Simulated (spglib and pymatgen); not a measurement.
Space group P6₃cm (No. 185); a = b = 6.3672 Å, c = 12.3480 Å, α = β = 90.00°, γ = 120.00°

```csv
atom,site,symmetry,x,y,z
Gd,4b,3..,0.3333,0.6667,0.4613
Gd,2a,3.m,0.0000,0.0000,0.4972
In,6c,..m,0.3335,0.3335,0.2267
O,6c,..m,0.3069,0.3069,0.3966
O,6c,..m,0.3605,0.3605,0.0581
O,2a,3.m,0.0000,0.0000,0.1972
O,4b,3..,0.3333,0.6667,0.2525
```

Q: Describe the stacking of atomic layers parallel to (001) and the surface mesh of an ideal cut.

A: Surface mesh 6.367 Å × 6.367 Å, angle 120.0°, area 35.11 Å². The stacking repeats (up to a lateral shift) every 12.348 Å. Layers (atoms within 0.1 Å grouped), per mesh:

```tsv
layer	height (Å)	atoms	formal charge	gap to next (Å)
1	0.00	O3	-6	0.80
2	0.80	Gd2	+6	0.44
3	1.24	Gd	+3	0.75
4	1.99	O3	-6	1.72
5	3.71	O	-2	0.36
6	4.08	In3	+9	0.32
7	4.39	O2	-4	1.78
8	6.17	O3	-6	0.80
9	6.97	Gd2	+6	0.44
10	7.42	Gd	+3	0.75
11	8.17	O3	-6	1.72
12	9.89	O	-2	0.36
13	10.25	In3	+9	0.32
14	10.57	O2	-4	1.78
```

With formal charges Gd +3, In +3, O -2: every repeat unit of whole layers carries a dipole, Tasker type III (polar); the ideal cut needs charge compensation.

Structure: Materials Project mp-1212640, relaxed with DFT. Analysis: spglib and pymatgen, 0.01 Å.
